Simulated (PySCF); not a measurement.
H5NbO5, SMILES [OH][Nb]([OH])([OH])([OH])[OH], multiplicity 1.

Geometry: B3LYP-D3(BJ)/def2-SVP. The multiplicity is an assumed one; other spin states were not compared. The def2 effective core potentials stand for the cores of Nb; spin–orbit coupling is left out. The values are those of a single conformer.

Level of theory: CAM-B3LYP/def2-TZVP (PySCF).

Gas-phase values at a fixed geometry.

Computed frontier levels, gap, dipole moment and polarisability:
| Property | Result |
|---|---|
| highest occupied level | -10.06 eV |
| lowest empty level | -0.55 eV |
| orbital gap | 9.51 eV |
| dipole moment | 1.38 D |
| quadrupole, principal values (traceless, Buckingham form, about the centre of nuclear charge) | -9.30, -4.56, 13.85 D·Å |
| mean static polarisability | 60.4 bohr³ (8.94 Å³) |
| polarisability, principal values | 54.7, 56.9, 69.4 bohr³ |
